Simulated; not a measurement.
# The stack of 2H-MoSSe under 2H-WSe2, upper layer turned by 180° between two gates

Wanted: Fermi level and gate voltage of the stack of 2H-MoSSe under 2H-WSe2, upper layer turned by 180° as it is charged.

Calculated with an electronic-structure code; plane-wave DFT, PBE-D3(BJ), built-in PAW.

**1. Starting point**

The cell holds 6 atoms: 3 Se, 1 Mo, 1 S and 1 W. Its edges and angles: a = 3.285 Å, b = 3.285 Å, c = 51.383 Å, α = 90.0°, β = 90.0°, γ = 120.0°. Regions: layer 1: 2H-MoSSe, 3 atoms (1 Se, 1 Mo and 1 S); layer 2: 2H-WSe2, 3 atoms (2 Se and 1 W). Vacuum lies along c.

**2. Relaxation**

The starting cell is a guess, so the in-plane lattice and the atoms are relaxed first, with the slab cut off from its images along the normal.

The input, input.yaml:

```yaml
crystal:
  lattice:
    - [3.285, 0.0, 0.0]
    - [-1.6425, 2.8448934514, 0.0]
    - [0.0, 0.0, 51.3834193132]
  atoms:
    - { symbol: Se, position: [0.3333333333, 0.6666666667, 0.4009075355] }
    - { symbol: Mo, position: [0.0, 0.0, 0.4361022635] }
    - { symbol: S, position: [0.3333333333, 0.6666666667, 0.4669418988] }
    - { symbol: Se, position: [0.0, 0.0, 0.5262995678] }
    - { symbol: W, position: [0.3333333333, 0.6666666667, 0.5626960162] }
    - { symbol: Se, position: [0.0, 0.0, 0.5990924645] }
  periodic: [true, true, false]
kpoints:
  mp_grid: { grid: [12, 12, 1] }
hamiltonian:
  xc: pbe
  dispersion: d3bj
scf:
  occupations: { method: fermi_dirac, width: 0.05 }
  convergence: { dr2_threshold: 1.0e-09 }
relax:
  f_tol: 0.004
  max_steps: 90
  cell: {}
output:
  write_potential: true
  write_density: true
  volumetric_format: npy
```

Command:

```bash
$ dft run input.yaml --threads 4 --pin off --max-ram 12288MiB --backend cpu --events-out ev --progress --plain --runs-dir out
```

Numbers of over 12 decimals in the logs are rounded to 6 here.

What it wrote:

```text
Warning: relax.cell: scf.convergence.dr2_threshold = 1e-9 eV is looser than the 1.47286100791e-10 eV advised for a relaxation that steers and ends on the stress (1e-10 eV for each atom of the cell: 6, times the square of relax.cell.stress_2d_tol = 0.05 N/m over 20.2 Å (the atoms' height at the walk's start and 5 Å past either face), 2.477e-2 GPa, over a crystal's default 0.05). What an SCF threshold leaves in a stress goes as its square root, and in the free energy as the threshold itself, and one threshold admits the most on a small cell: [figures from the program's tests cut] Set scf.convergence.dr2_threshold to 1.47286100791e-10 eV or tighter. [rest of the remark cut]
Engine: dft, aarch64-unknown-linux-gnu
Pseudopotentials: kind: paw
Pseudopotential: Se, paw, valence charge 16, recommended cutoff 420 eV (normal), Se.paw
Pseudopotential: Mo, paw, valence charge 14, recommended cutoff 420 eV (normal), Mo.paw
Pseudopotential: S, paw, valence charge 6, recommended cutoff 420 eV (normal), S.paw
Pseudopotential: W, paw, valence charge 14, recommended cutoff 420 eV (normal), W.paw
Functional definition: PBE
  parameter kappa = 0.804
  parameter beta = 0.066725
  exchange = pbe_x(kappa = kappa, mu = beta*pi^2/3)
  correlation = pbe_c(beta = beta)
Crystal: 6 atoms, lattice volume = 480.202 Å³
Basis set: ecut = 420 eV, 9531 PW (Γ), exchange–correlation on 48×48×720 points (8 copies of the dense FFT grid, shifted against one another)
Bands: 50, of which v1, the nominal top of the filled ones, is band 41 counted from 1 (40 counted from 0)
Symmetry: 6 space group operations
Space group: P3m1 (ITA 156), of the structure as read, at distance tolerance 7.8e-5 Å
k-points: 19 of 144 (time reversal used)
Non-local potential: Se, projectors of the file, l = 0: 2, l = 1: 2, l = 2: 3, l = 3: 1
Non-local potential: Mo, projectors of the file, l = 0: 3, l = 1: 2, l = 2: 2, l = 3: 1
Non-local potential: S, projectors of the file, l = 0: 2, l = 1: 2, l = 2: 2
Non-local potential: W, projectors of the file, l = 0: 3, l = 1: 2, l = 2: 2, l = 3: 1
PAW form: soft (Blöchl's): semilocal exchange-correlation on the pseudo side does not see the compensation charge
PAW one-centre angular grid: Se, 590 points (default); XC on 64 Gauss nodes
PAW one-centre angular grid: Mo, 590 points (default); XC on 64 Gauss nodes
PAW one-centre angular grid: S, 110 points (default); XC on 64 Gauss nodes
PAW one-centre angular grid: W, 590 points (default); XC on 64 Gauss nodes
Initial density: superposition of atomic densities (neutral atoms: chi_scale 0, normalization atom), corrected by the library's trained network
Initial wavefunctions: pseudopotential atomic-orbital guess
Functional: x = pbe(κ = 0.804, μ = 0.219515), c = pbe(β = 0.066725)
SCF iter   1: F=—  HF=-32655.764360 eV  |F-HF|=—  |Δ(HF+E_count)|=         —  Δρ=3.44e-3  dr2=4.20e-1  ethr=1.77e-3  ⟨swp⟩=14.5  Hψ=5386  notcnv=0
preconditioner: auto → Resta (q_TF=auto, 2.032 Å⁻¹)  ε∞=2.7  [insulator: Δε(μ)=0.969 eV  Ē_g=7.823 eV  σ=0.050 eV  W_gap=1.00  n_scr=32 (ndim 8)  ℏωp=10.2 eV  f_vac=0.729  D(μ)=0.00/eV (n_scr^D=0)  ε∞_Penn≈2.7  vacuum switching on, ρ_ref=4.4e-3 e/Å³]
SCF iter   2: F=—  HF=-32655.824110 eV  |F-HF|=—  |Δ(HF+E_count)|=   5.97e-2  Δρ=5.01e-3  dr2=1.25e0  ethr=5.12e-4  ⟨swp⟩=4.1  Hψ=1849  notcnv=0  defer=22  recentre
SCF iter   3: F=—  HF=-32655.737188 eV  |F-HF|=—  |Δ(HF+E_count)|=   8.69e-2  Δρ=1.76e-3  dr2=4.45e-2  ethr=5.12e-4  ⟨swp⟩=3.4  Hψ=1544  notcnv=0  defer=22
SCF iter   4: F=—  HF=-32655.738537 eV  |F-HF|=—  |Δ(HF+E_count)|=   1.35e-3  Δρ=7.06e-4  dr2=2.33e-2  ethr=5.42e-5  ⟨swp⟩=2.7  Hψ=1652  notcnv=0  defer=26
SCF iter   5: F=—  HF=-32655.737136 eV  |F-HF|=—  |Δ(HF+E_count)|=   1.40e-3  Δρ=3.91e-4  dr2=1.00e-3  ethr=2.84e-5  ⟨swp⟩=2.3  Hψ=1157  notcnv=0  defer=26
SCF iter   6: F=—  HF=-32655.737320 eV  |F-HF|=—  |Δ(HF+E_count)|=   1.84e-4  Δρ=2.56e-4  dr2=9.43e-4  ethr=1.22e-6  ⟨swp⟩=3.7  Hψ=1985  notcnv=0  defer=26
SCF iter   7: F=—  HF=-32655.737283 eV  |F-HF|=—  |Δ(HF+E_count)|=   3.70e-5  Δρ=1.06e-4  dr2=8.32e-5  ethr=1.15e-6  ⟨swp⟩=2.6  Hψ=1204  notcnv=0  defer=26
SCF iter   8: F=—  HF=-32655.737338 eV  |F-HF|=—  |Δ(HF+E_count)|=   5.43e-5  Δρ=4.01e-5  dr2=8.00e-6  ethr=1.02e-7  ⟨swp⟩=3.2  Hψ=1619  notcnv=0  defer=26
SCF iter   9: F=—  HF=-32655.737345 eV  |F-HF|=—  |Δ(HF+E_count)|=   7.33e-6  Δρ=3.58e-5  dr2=2.09e-5  ethr=9.76e-9  ⟨swp⟩=3.6  Hψ=2058  notcnv=0  defer=26
SCF iter  10: F=—  HF=-32655.737341 eV  |F-HF|=—  |Δ(HF+E_count)|=   3.68e-6  Δρ=8.06e-6  dr2=8.48e-7  ethr=9.76e-9  ⟨swp⟩=3.0  Hψ=1450  notcnv=0  defer=26
SCF iter  11: F=—  HF=-32655.737214 eV  |F-HF|=—  |Δ(HF+E_count)|=   1.27e-4  Δρ=2.99e-6  dr2=6.71e-8  ethr=1.03e-9  ⟨swp⟩=3.1  Hψ=1851  notcnv=0  defer=26
SCF iter  12: F=—  HF=-32655.737214 eV  |F-HF|=—  |Δ(HF+E_count)|=   7.05e-8  Δρ=9.64e-7  dr2=1.17e-8  ethr=8.18e-11  ⟨swp⟩=3.5  Hψ=1671  notcnv=0  defer=26
SCF iter  13: F=—  HF=-32655.737214 eV  |F-HF|=—  |Δ(HF+E_count)|=   1.36e-8  Δρ=3.98e-7  dr2=7.27e-9  ethr=1.42e-11  ⟨swp⟩=3.4  Hψ=1635  notcnv=0  defer=26
SCF iter  14: F=—  HF=-32655.737214 eV  |F-HF|=—  |Δ(HF+E_count)|=   2.44e-9  Δρ=3.22e-7  dr2=5.05e-9  ethr=8.87e-12  ⟨swp⟩=2.9  Hψ=1319  notcnv=0  defer=26
SCF iter  15: F=-32655.737214 eV  HF=-32655.737214 eV  |F-HF|=8.59e-10  |Δ(HF+E_count)|=  3.75e-10  Δρ=1.26e-7  dr2=4.44e-10  ethr=1.22e-12  ⟨swp⟩=11.3  Hψ=7576  notcnv=0
SCF 1 converged in 15 iterations: F = -32655.737214 eV  dr2 = 4.44e-10
  greatest PAW one-centre occupation: 1.000 electrons in one spin orbital (limit 2), on the Se atom at site 3 (counted from 0), in its partial waves of l = 2
relax step   1: F+E_penalty+E_count = -32655.73721409 eV  Δ(F+E_penalty+E_count) = +0.000e0 eV  max|allowed force component| = 2.516e0 eV/Å  Δτ_max = 0.0000 Å  P = -10.977 N/m  Ω = 480.202 Å³  fix = [c, alpha, beta]  reactions: c -0.000 N/m  (15 SCF iters, accepted)
Crystal: 6 atoms, lattice volume = 473.904 Å³
Basis set: ecut = 420 eV, 9447 PW (Γ), exchange–correlation on 48×48×720 points (8 copies of the dense FFT grid, shifted against one another)
Initial density: handed on by an earlier stage of this run
Initial wavefunctions: those handed on with the density
iter 1 solved again at ethr=4.38e-4 eV; its pass at ethr=3.10e-3 eV (dr2=3.59e-1 eV) is discarded
SCF iter   1: F=—  HF=-32656.454649 eV  |F-HF|=—  |Δ(HF+E_count)|=         —  Δρ=6.31e-3  dr2=3.68e-1  ethr=4.38e-4  ⟨swp⟩=2.6  Hψ=5587  notcnv=0
[...]
SCF iter  13: F=—  HF=-32656.432266 eV  |F-HF|=—  |Δ(HF+E_count)|=   1.67e-9  Δρ=4.17e-7  dr2=4.50e-9  ethr=7.70e-11  ⟨swp⟩=2.5  Hψ=1157  notcnv=0  defer=31
SCF iter  14: F=-32656.432266 eV  HF=-32656.432266 eV  |F-HF|=1.04e-9  |Δ(HF+E_count)|=  8.51e-10  Δρ=1.53e-7  dr2=2.62e-10  ethr=1.22e-12  ⟨swp⟩=13.5  Hψ=7320  notcnv=0
SCF 3 converged in 14 iterations: F = -32656.432266 eV  dr2 = 2.62e-10
relax step   3: F+E_penalty+E_count = -32656.43226640 eV  Δ(F+E_penalty+E_count) = -3.630e-2 eV  max|allowed force component| = 1.167e-1 eV/Å  Δτ_max = 0.1938 Å  P = +0.433 N/m  Ω = 467.425 Å³  energy of the carried Pulay correction = +4.251e-4 eV  fix = [c, alpha, beta]  reactions: c +0.000 N/m  (14 SCF iters, accepted)
[...]
relax step   4: F+E_penalty+E_count = -32656.43364061 eV  Δ(F+E_penalty+E_count) = -1.374e-3 eV  max|allowed force component| = 5.118e-2 eV/Å  Δτ_max = 0.0169 Å  P = -0.230 N/m  Ω = 470.653 Å³  energy of the carried Pulay correction = +3.166e-4 eV  fix = [c, alpha, beta]  reactions: c -0.000 N/m  (11 SCF iters, accepted)
[...]
relax step   5: F+E_penalty+E_count = -32656.43396906 eV  Δ(F+E_penalty+E_count) = -3.285e-4 eV  max|allowed force component| = 4.162e-3 eV/Å  Δτ_max = 0.0140 Å  P = +0.001 N/m  Ω = 469.687 Å³  energy of the carried Pulay correction = +3.490e-4 eV  fix = [c, alpha, beta]  reactions: c +0.000 N/m  (11 SCF iters, accepted)
[...]
relax step   6: F+E_penalty+E_count = -32656.43398453 eV  Δ(F+E_penalty+E_count) = -1.547e-5 eV  max|allowed force component| = 5.923e-3 eV/Å  Δτ_max = 0.0065 Å  P = +0.031 N/m  Ω = 469.610 Å³  energy of the carried Pulay correction = +3.516e-4 eV  fix = [c, alpha, beta]  reactions: c +0.000 N/m  (10 SCF iters, accepted)
[...]
relax step   7: F+E_penalty+E_count = -32656.43398935 eV  Δ(F+E_penalty+E_count) = -4.819e-6 eV  max|allowed force component| = 2.376e-4 eV/Å  Δτ_max = 0.0020 Å  P = +0.001 N/m  Ω = 469.697 Å³  energy of the carried Pulay correction = +3.486e-4 eV  fix = [c, alpha, beta]  reactions: c +0.000 N/m  (9 SCF iters, accepted)
Initial wavefunctions: pseudopotential atomic-orbital guess (no wavefunctions were taken with the density)
iter 1 solved again at ethr=6.03e-8 eV; its pass at ethr=3.10e-3 eV (dr2=4.95e-5 eV) is discarded
SCF iter   1: F=—  HF=-32656.433715 eV  |F-HF|=—  |Δ(HF+E_count)|=         —  Δρ=1.63e-5  dr2=1.80e-7  ethr=6.03e-8  ⟨swp⟩=7.3  Hψ=10621  notcnv=0
preconditioner: auto → Resta (q_TF=auto, 2.040 Å⁻¹)  ε∞=2.5  [insulator: Δε(μ)=0.703 eV  Ē_g=8.457 eV  σ=0.050 eV  W_gap=1.00  n_scr=32 (ndim 8)  ℏωp=10.3 eV  f_vac=0.741  D(μ)=0.00/eV (n_scr^D=0)  ε∞_Penn≈2.5  vacuum switching on, ρ_ref=5.2e-3 e/Å³]
SCF iter   2: F=—  HF=-32656.433590 eV  |F-HF|=—  |Δ(HF+E_count)|=   1.25e-4  Δρ=8.45e-6  dr2=4.96e-8  ethr=2.20e-10  ⟨swp⟩=4.2  Hψ=2482  notcnv=0
SCF iter   3: F=—  HF=-32656.433590 eV  |F-HF|=—  |Δ(HF+E_count)|=   3.74e-8  Δρ=1.87e-6  dr2=1.92e-8  ethr=6.05e-11  ⟨swp⟩=2.9  Hψ=1953  notcnv=0
SCF iter   4: F=—  HF=-32656.433590 eV  |F-HF|=—  |Δ(HF+E_count)|=  1.42e-10  Δρ=8.91e-7  dr2=1.61e-8  ethr=2.34e-11  ⟨swp⟩=3.1  Hψ=1598  notcnv=0
SCF iter   5: F=—  HF=-32656.433590 eV  |F-HF|=—  |Δ(HF+E_count)|=  5.06e-10  Δρ=4.18e-7  dr2=1.83e-9  ethr=1.97e-11  ⟨swp⟩=2.7  Hψ=1268  notcnv=0
SCF iter   6: F=-32656.433590 eV  HF=-32656.433590 eV  |F-HF|=4.58e-10  |Δ(HF+E_count)|=  4.37e-11  Δρ=1.74e-7  dr2=1.39e-10  ethr=1.22e-12  ⟨swp⟩=17.7  Hψ=7584  notcnv=0
SCF 8 converged in 6 iterations: F = -32656.433590 eV  dr2 = 1.39e-10
relax step   8: F+E_penalty+E_count = -32656.43358989 eV  Δ(F+E_penalty+E_count) = +3.995e-4 eV  max|allowed force component| = 3.076e-4 eV/Å  Δτ_max = 0.0000 Å  P = +0.005 N/m  Ω = 469.697 Å³  fix = [c, alpha, beta]  reactions: c +0.000 N/m  stress off target by 5.20e-3 N/m on what of the cell is left free  SCF on the basis re-selected at this cell (its energy is not comparable with the rows above)  (6 SCF iters)
basis re-selected at this cell: Δ(F+E_penalty+E_count) = +3.995e-4 eV, ΔP = +0.005 N/m vs the last step (what re-selecting the basis moved, of the pressure what is left beyond the Pulay correction that the steps carried, after the strain that the cell walked since its last selection, with what the two solves' SCF thresholds leave and, on support functions, any second-order correction that the steps lacked; it is no m [...]
WARN: The output density's exchange-correlation potential varies sharply where the density is thin. Do not read a vacuum level from v_tot or v_xc, or from such a field of the output density. On a cell that repeats whose density bears no net charge and no dipole along the vacuum's axis use v_es (v_loc + v_h of the components); under efield.dipole_correction with no amplitude use v_es + v_field, which holds any externa [...]
SCF converged after 6 iterations
Free energy (F): -32656.433590 eV
Harris-Foulkes:  -32656.433590 eV  (|F-HF|=4.58e-10)
Internal energy: -32656.433559 eV  (E = F + TS)
E sigma→0 (E₀):  -32656.433575 eV
Entropy (-TS):   -0.000031 eV (-0.005 meV/atom)
Fermi energy:    -4.373354 eV
--- Per-component energies (eV) ---
  E_band       = -2735.943135
  E_kinetic    = 1357.743507
  E_local      = -589608.847559  (includes V_loc(G=0)·N_el)
  E_nonlocal   = -1614.369465
  E_hartree    = 293800.042640
  E_xc         = -862.382962
  E_vxc        = -852.835969  (∫ρ·V_xc dr)
  E_paw        = -18098.314782  (= ΣΔE_a)
  E_vpaw       = 382.282083  (= ΣTr[D̂ρ^β])
  E_aug_tail   = -0.001830  (compensation charges beyond the density's cutoff)
  E_ewald      = 282372.081485
  E_disp       = -2.384594  (pairwise vdW)
  E_smearing   = -0.000031  (= −TS)
  E_closure    = -0.000000  (closes the sum)
  Σ components = -32656.433590   (vs F -32656.433590, Δ=0.00e0)
--- Forces (eV/Å), atoms counted from 1 ---
  atom   1  Se     0.00000000     0.00000000    -0.00018487
  atom   2  Mo     0.00000000     0.00000000    -0.00009675
  atom   3  S      0.00000000     0.00000000    -0.00004898
  atom   4  Se     0.00000000    -0.00000000     0.00000628
  atom   5  W      0.00000000     0.00000000     0.00001786
  atom   6  Se     0.00000000    -0.00000000     0.00030784
  max |Σ_I F_I| component: 1.38e-6 eV/Å
--- 2D stress c σ (N/m, compression-positive) ---
        0.005202      -0.000000      -0.000000
        0.000000       0.005202      -0.000000
       -0.000000      -0.000000       0.000000
  P = ½ c Tr σ = 0.0052 N/m
--- Band table (eV; the first three rows and the last of 19) ---
  k-point 0: bands = [... 37 lower, -5.7905, -5.7905, -5.6298, -4.7366, -2.7924, -2.7924, -2.4386, -2.4386, ... 5 higher]
  k-point 1: bands = [... 37 lower, -5.9777, -5.8735, -5.5966, -4.8835, -2.9460, -2.7611, -2.7078, -2.4989, ... 5 higher]
  k-point 2: bands = [... 37 lower, -6.4130, -6.1077, -5.7426, -5.3110, -3.4143, -2.9774, -2.9397, -2.4764, ... 5 higher]
  k-point 18: bands = [... 37 lower, -7.5718, -7.1700, -5.6030, -4.7334, -4.0299, -2.8944, -2.8528, -2.2846, ... 5 higher]
  the weakly bound empty levels are not read free of the cell's end (no_gap_told)
--- Relaxed structure (7 steps of the walk, 7 accepted, 1 SCFs on fresh bases) ---
  F+E_penalty+E_count = -32656.43358989 eV   max|allowed force component| = 3.076e-4 eV/Å   (the final SCF, on the basis selected at the relaxed cell)
  cell:  # Å, volume = 469.6972 Å³
    - [3.248869, -1.3371212510501233e-18, 0]
    - [-1.624434, 2.813603, 0]
    - [0, 0, 51.3834193132]
  atoms:
    - { symbol: Se, position: [0.333333, 0.666667, 0.406090] }
    - { symbol: Mo, position: [-1.7438753257640893e-18, -3.700743415524895e-17, 0.439115] }
    - { symbol: S, position: [0.333333, 0.666667, 0.468718] }
    - { symbol: Se, position: [0, -3.7007434155248937e-17, 0.526340] }
    - { symbol: W, position: [0.333333, 0.666667, 0.559367] }
    - { symbol: Se, position: [3.8685002080151734e-18, -3.7007434155248937e-17, 0.592410] }
```

Run time: 2.1 min. Hardware: 4 threads of Arm Neoverse V1, shared host; peak memory 1.1 GiB.

Step by step:

```
step  energy less that of the first step (eV)  largest force component (eV/Å)  volume (Å³)
   1                                   0.0000                          2.5157       480.20
   2                                  -0.6588                          0.5425       473.90
   3                                  -0.6951                          0.1167       467.42
   4                                  -0.6964                          0.0512       470.65
   5                                  -0.6968                          0.0042       469.69
   6                                  -0.6968                          0.0059       469.61
   7                                  -0.6968                          0.0002       469.70
  8*                                  -0.6964                          0.0003       469.70
```

Relaxation steps marked * repeat the geometry before them on a plane-wave basis chosen anew for their cell, so energy and pressure can jump there.

The run keeps the 6 symmetry operations that it works with, so distortions that break them were not tested.

```
cell as run  before  after  change
      a (Å)   3.285  3.249  -1.1 %
      b (Å)   3.285  3.249  -1.1 %
```

The atoms that moved most (Å, along periodic axes as changes of fractional coordinates times the final cell, across vacuum about the mean position):

```
atom     dx     dy      dz  length
 Se6  0.000  0.000  -0.343   0.343
 Se1  0.000  0.000   0.266   0.266
  W5  0.000  0.000  -0.171   0.171
 Mo2  0.000  0.000   0.155   0.155
  S3  0.000  0.000   0.091   0.091
```

The relaxed structure:

```xyz
6
Lattice="3.2489 0.0000 0.0000 -1.6244 2.8136 0.0000 0.0000 0.0000 51.3834" Properties=species:S:1:pos:R:3
Se    0.0000    1.8757   20.8663
Mo    0.0000    0.0000   22.5632
S     0.0000    1.8757   24.0843
Se    0.0000    0.0000   27.0452
W     0.0000    1.8757   28.7422
Se    0.0000    0.0000   30.4400
```

The lattice constant a goes from 3.285 to 3.249 Å.

[end of part 1 of 3]

[Logs are printed without paths, hosts, clocks, repeated set-up lines and the standing remarks that a program may print on its own settings, such as how far it seeks lower states.]

[Hosts, paths, dates, database ids (printed as entryN), source tags and the programs' standing remarks are cut or masked in the printed files.]

[Maps of the electrostatic potential energy from the program leave out the sawtooth potential of an applied field or a dipole correction, so their vacuum need not be flat; planar profiles and work functions include it.]
